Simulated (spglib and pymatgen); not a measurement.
A powder of BaNaPO$_{4}$ is trigonal.

Simulated powder pattern, Mo Kα, λ = 0.71073 Å (kinematic, ideal powder, no thermal factors, no anomalous dispersion; the 18 strongest lines at most, above 1 %, up to 2θ = 45°):

```tsv
2θ (°)	I/Imax (%)
5.57	14
8.26	24
9.97	73
13.90	83
14.33	100
16.76	16
17.49	37
18.20	18
20.01	52
22.12	23
22.68	19
23.93	17
24.70	31
24.96	20
28.00	14
28.90	21
31.59	17
32.20	17
```

Question: Index the lines and give the lattice centring and cell parameters.

Answer: Centring P, a = b = 5.697 Å, c = 7.313 Å, α = β = 90.00°, γ = 120.00°. Lines: 5.57° (0001), 8.26° (1 0 -1 0), 9.97° (1 0 -1 1)+(0 1 -1 1), 13.90° (1 0 -1 2)+(0 1 -1 2), 14.33° (1 1 -2 0), 16.76° (0003), 17.49° (2 0 -2 1)+(0 2 -2 1), 18.20° (1 1 -2 2), 20.01° (0 2 -2 2)+(2 0 -2 2), 22.12° (1 1 -2 3), 22.68° (1 2 -3 1)+(2 1 -3 1), 23.93° (0 1 -1 4)+(1 0 -1 4), 24.70° (2 1 -3 2)+(1 2 -3 2), 24.96° (3 0 -3 0), 28.00° (2 0 -2 4)+(0 2 -2 4), 28.90° (2 2 -4 0), 31.59° (1 2 -3 4)+(2 1 -3 4), 32.20° (1 3 -4 2)+(3 1 -4 2). The structure behind the pattern has space group P3m1 (No. 156); the lines alone need not fix it.

The structure is the DFT-relaxed one (GGA, GGA+U or r2SCAN) of Materials Project entry mp-1227883. Analysis: spglib and pymatgen, 0.01 Å.
